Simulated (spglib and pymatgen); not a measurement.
# LiPr2C2N4F3 in C2/c

Space group C2/c (No. 15); a = 11.702 Å, b = 6.639 Å, c = 8.599 Å, α = γ = 90.00°, β = 115.44°

```
atom  site  symmetry       x       y       z
----  ----  --------  ------  ------  ------
Li      4e         2  0.0000  0.0931  0.2500
Pr      8f         1  0.2866  0.0040  0.6679
C       8f         1  0.4757  0.2503  0.0464
N       8f         1  0.1372  0.2981  0.0373
N       8f         1  0.0865  0.2022  0.6325
F       4e         2  0.0000  0.3973  0.2500
F       8f         1  0.1866  0.1223  0.3659
```

Question: Expand the sites to the full conventional cell.

Answer: 48 atoms, in fractional coordinates:

```tsv
atom	x	y	z
Li	0.0000	0.0931	0.2500
Li	0.0000	0.9069	0.7500
Li	0.5000	0.4069	0.7500
Li	0.5000	0.5931	0.2500
Pr	0.2134	0.4960	0.3321
Pr	0.2134	0.5040	0.8321
Pr	0.2866	0.0040	0.6679
Pr	0.2866	0.9960	0.1679
Pr	0.7134	0.0040	0.8321
Pr	0.7134	0.9960	0.3321
Pr	0.7866	0.4960	0.1679
Pr	0.7866	0.5040	0.6679
C	0.0243	0.2497	0.9536
C	0.0243	0.7503	0.4536
C	0.4757	0.2503	0.0464
C	0.4757	0.7497	0.5464
C	0.5243	0.2503	0.4536
C	0.5243	0.7497	0.9536
C	0.9757	0.2497	0.5464
C	0.9757	0.7503	0.0464
N	0.1372	0.2981	0.0373
N	0.1372	0.7019	0.5373
N	0.3628	0.2019	0.9627
N	0.3628	0.7981	0.4627
N	0.6372	0.2019	0.5373
N	0.6372	0.7981	0.0373
N	0.8628	0.2981	0.4627
N	0.8628	0.7019	0.9627
N	0.0865	0.2022	0.6325
N	0.0865	0.7978	0.1325
N	0.4135	0.2978	0.3675
N	0.4135	0.7022	0.8675
N	0.5865	0.2978	0.1325
N	0.5865	0.7022	0.6325
N	0.9135	0.2022	0.8675
N	0.9135	0.7978	0.3675
F	0.0000	0.3973	0.2500
F	0.0000	0.6027	0.7500
F	0.5000	0.1027	0.7500
F	0.5000	0.8973	0.2500
F	0.1866	0.1223	0.3659
F	0.1866	0.8777	0.8659
F	0.3134	0.3777	0.6341
F	0.3134	0.6223	0.1341
F	0.6866	0.3777	0.8659
F	0.6866	0.6223	0.3659
F	0.8134	0.1223	0.1341
F	0.8134	0.8777	0.6341
```

Coordinates from mp-561257 of the Materials Project (computed, not measured). Worked out with spglib and pymatgen to 0.01 Å.
